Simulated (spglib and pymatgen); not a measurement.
CdPbF₆ in R-3

Space group R-3, hexagonal axes (No. 148); a = 5.2879 Å, b = 5.2879 Å, c = 15.3358 Å, α = 90.00°, β = 90.00°, γ = 120.00°

```json
[
 {"atom": "Cd", "site": "3b", "symmetry": "-3.", "x": "0.0000", "y": "0.0000", "z": "0.5000"},
 {"atom": "Pb", "site": "3a", "symmetry": "-3.", "x": "0.0000", "y": "0.0000", "z": "0.0000"},
 {"atom": "F", "site": "18f", "symmetry": "1", "x": "0.0045", "y": "0.3201", "z": "0.0801"}
]
```

In the conventional cell, repeated periodically, the Cd atom at (0.0000, 0.0000, 0.5000) of the first cell is replaced by Sc; no atom relaxes.

Question: What space group results, and how do the sites split?

Answer: Trigonal, point group -3 (order 6, from 6), Pearson symbol hP24. Geometry alone; nothing is said of energy. Sites in one of the equivalent settings:

Space group P-3 (No. 147); a = 5.288 Å, b = 5.288 Å, c = 15.336 Å, α = 90.00°, β = 90.00°, γ = 120.00°

```csv
atom,site,symmetry,x,y,z
Cd,2d,3..,0.3333,0.6667,0.1667
Pb,1a,-3..,0.0000,0.0000,0.0000
F,6g,1,0.0045,0.3201,0.0801
F,6g,1,0.6622,0.0132,0.2533
Sc,1b,-3..,0.0000,0.0000,0.5000
Pb,2d,3..,0.6667,0.3333,0.3333
F,6g,1,0.3466,0.0177,0.4134
```

Structure: Materials Project mp-37216, relaxed with DFT. Analysis: spglib and pymatgen, 0.01 Å.
